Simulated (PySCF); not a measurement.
Vertical excitations of a molecule C3H4O2 from TDDFT-PBE0/def2-SVPD (PySCF 2.14.0), as energy in eV (oscillator strength): 4.03 (0.001), 5.15 (0.215), 6.97 (0.014), 7.22 (0.000), 7.49 (0.010), 7.80 (0.000), 7.88 (0.000), 7.95 (0.006), 8.17 (0.014), 8.30 (0.028). Lowest triplet (TDA): 3.18 eV. Coordinates come from a ωB97X-D3(BJ)/def2-SVP optimisation. One conformer was computed; it need not be the lowest.

**Question.** Which molecule gave these data?
A) C1=COCO1
B) O=C1COC1
C) C=C1OCO1
D) O=C/C=C\O

**Answer.** D, O=C/C=C\O
